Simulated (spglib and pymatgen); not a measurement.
Space group P-3 (No. 147); a = b = 5.7186 Å, c = 7.9097 Å, α = β = 90.00°, γ = 120.00°

| atom | site | symmetry | x | y | z |
|---|---|---|---|---|---|
| Rb | 1b | -3.. | 0.0000 | 0.0000 | 0.5000 |
| Fe | 1a | -3.. | 0.0000 | 0.0000 | 0.0000 |
| Mo | 2d | 3.. | 0.6667 | 0.3333 | 0.2197 |
| O | 2d | 3.. | 0.6667 | 0.3333 | 0.4411 |
| O | 6g | 1 | 0.3228 | 0.2100 | 0.1508 |

Problem. Treat the ions as point charges Rb +1, Fe +3, Mo +6, O -2: what are the Madelung potentials and the lattice sum per formula unit?

Solution. Ewald energy -621.21 eV per RbFe(MoO4)2 (-59937 kJ/mol). Potentials: Rb (1b) -11.11 V, Fe (1a) -37.29 V, Mo (2d) -57.46 V, O (2d) 24.96 V, O (6g) 27.51 V (zero of potential: the cell average). This is the point-charge term alone, without repulsion, polarisation or covalency.

Structure: Materials Project mp-563010, relaxed with DFT. (spglib and pymatgen; tolerance 0.01 Å.)
